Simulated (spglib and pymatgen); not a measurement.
Simulated powder pattern, Fe Kα, λ = 1.93735 Å (kinematic, ideal powder, no thermal factors, no anomalous dispersion; the 14 strongest lines at most, above 1 %, up to 2θ = 90°):

```csv
2θ (°),I/Imax (%)
19.88,14
27.79,29
31.88,31
32.82,21
38.80,24
38.90,100
39.01,24
40.60,12
51.70,9.3
56.18,11
56.19,20
66.22,17
69.35,15
70.30,10
```

Task: To which candidate does the pattern belong?
A) Mn2TeO6, P4₂/mnm (No. 136), a = b = 4.6058 Å, c = 9.0784 Å, α = β = γ = 90.00°
B) Mn2Bi3O7, Cmc2₁ (No. 36), a = 20.5729 Å, b = 5.8332 Å, c = 5.8022 Å, α = β = γ = 90.00°
C) MnCO3, P-1 (No. 2), a = 3.8514 Å, b = 4.8673 Å, c = 6.2000 Å, α = 89.54°, β = 73.79°, γ = 89.89°
D) K4MnO4, P-1 (No. 2), a = 6.2393 Å, b = 6.4185 Å, c = 9.3805 Å, α = 78.41°, β = 71.38°, γ = 67.22°

Result: B, Mn2Bi3O7, Cmc2₁ (No. 36), a = 20.5729 Å, b = 5.8332 Å, c = 5.8022 Å, α = β = γ = 90.00°

Other candidates: K4MnO4, DFT-relaxed, Materials Project mp-1211757; Mn2TeO6, DFT-relaxed, Materials Project mp-1210598; MnCO3, DFT-relaxed, Materials Project mp-1078473.

Coordinates from mp-1190266 of the Materials Project (computed, not measured). Analysis: spglib and pymatgen, 0.01 Å.
